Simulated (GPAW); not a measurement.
# How 11 slabs and layers screen a field along the normal

A field along the normal induces a dipole p = αE. Dividing α by ε0 and the area gives a length. How does it compare with the thickness of the slab?

**Method.** GPAW 26.7.0, plane waves, PAW setups, PBE, a dipole layer in the vacuum; atoms fixed at places relaxed without an applied field with GPAW; α from a line through fields up to ±0.2 V/Å.

What came out:

| slab | outer nuclei apart (Å) | α/(ε0 A) (Å) | difference (Å) | gap on the mesh |
| --- | --- | --- | --- | --- |
| black arsenene monolayer | 2.40 | 5.01 | +2.60 | yes |
| 1T-SiSSe monolayer | 2.76 | 4.83 | +2.07 | yes |
| 1T-FeClBr monolayer | 2.89 | 4.39 | +1.49 | no |
| 1T-TiSSe monolayer | 2.97 | 5.05 | +2.07 | no |
| 1T-SrClI monolayer | 3.23 | 4.26 | +1.03 | yes |
| 2H-MoSSe monolayer | 3.23 | 5.33 | +2.10 | yes |
| ScI3 monolayer | 3.36 | 5.30 | +1.93 | yes |
| 1T-HgI2 monolayer | 3.48 | 5.54 | +2.06 | yes |
| Y2NO2 MXene monolayer | 4.69 | 5.74 | +1.04 | no |
| Si/Al(110) | 8.19 | 11.12 | +2.93 | no |
| TiSi2P4 monolayer | 9.37 | 11.32 | +1.95 | no |

What this shows: The polarisable thickness runs from 4.26 to 11.32 Å. In the 5 slabs without a gap it exceeds the distance between the outer nuclei by 1.04 to 2.93 Å; for a full screen half of that is the mean height of the two image planes over the outer atoms. In the 6 gapped layers the excess is +1.03 to +2.60 Å. A dielectric of thickness t gives t(1 − 1/ε). By hand for TiSi2P4 monolayer: a field of 0.1 V/Å induces ε0 × 0.1 V/Å × 11.32 Å = 6.26×10⁻³ e Å per Å² of area, and a potential step of 1.13 V.

**Limits.** This is the electronic response alone; ions that move would add to it in polar layers. A slab counts as gapped where its nearest levels on the mesh lie over 0.4 eV apart, which misjudges narrow gaps and semimetals. Only 1 of the runs were spin-polarised; the others may miss a magnetic state. Spin-polarised runs started from parallel moments; another order may lie lower. Layers with unlike faces were relaxed with their cell in a fully periodic cell without the dipole layer, so their atoms felt a small spurious field. A layer with an odd electron count is metallic without spin polarisation whatever its true state.

Measured cost of this study's runs, whether or not they are used above (GPAW), on shared hosts:

| run | level | formula | atoms | k-mesh | cutoff | hardware | runs | wall time |
| --- | --- | --- | --- | --- | --- | --- | --- | --- |
| relaxation | PBE | As; TiSeS; ScI3 | 3 to 8 | 6×6 to 9×9 | 600 eV | 1 thread of Arm Neoverse V2 | 3 | 3.5 to 53 min each |
| whole script | PBE | As; TiSeS; ScI3 | 3 to 8 | 6×6 to 9×9 | 400 eV | 1 thread of Arm Neoverse V2 | 24 | 20 s to 6 min each |
| relaxation | PBE | SiSeS | 3 | 9×9 | 600 eV | 1 thread of AMD EPYC 9B14 (Zen 4) | 1 | 2.3 min |
| whole script | PBE | SiSeS | 3 | 9×9 | 400 eV | 1 thread of AMD EPYC 9B14 (Zen 4) | 8 | 7.6 to 18 s each |
| relaxation | PBE, spin-polarised | FeBrCl | 3 | 9×9 | 600 eV | 1 thread of Arm Neoverse V2 | 1 | 5.9 min |
| whole script | PBE, spin-polarised | FeBrCl | 3 | 9×9 | 400 eV | 1 thread of Arm Neoverse V2 | 8 | 47 s to 2.5 min each |
| relaxation | PBE | SrICl; HgI2 | 3 | 9×9 | 600 eV | 1 thread of AMD EPYC 7R13 (Zen 3) | 2 | 5.7 to 8.4 min each |
| whole script | PBE | SrICl; HgI2 | 3 | 9×9 | 400 eV | 1 thread of AMD EPYC 7R13 (Zen 3) | 16 | 19 s to 3.3 min each |
| relaxation | PBE | MoSeS; Al5Si; TiSi2P4 | 3 to 7 | 9×9 to 12×12 | 400 eV to 600 eV | 1 thread of Arm Neoverse V1 | 3 | 3.6 to 22 min each |
| whole script | PBE | MoSeS; Al5Si; TiSi2P4 | 3 to 7 | 9×9 to 12×12 | 400 eV | 1 thread of Arm Neoverse V1 | 24 | 25 s to 5.2 min each |
| relaxation | PBE | Y2NO2 | 5 | 9×9 | 600 eV | 1 thread of Intel Xeon Platinum 8375C at 2.90GHz (Ice Lake) | 1 | 6.2 min |
| whole script | PBE | Y2NO2 | 5 | 9×9 | 500 eV | 1 thread of Intel Xeon Platinum 8375C at 2.90GHz (Ice Lake) | 8 | 31 s to 1.9 min each |
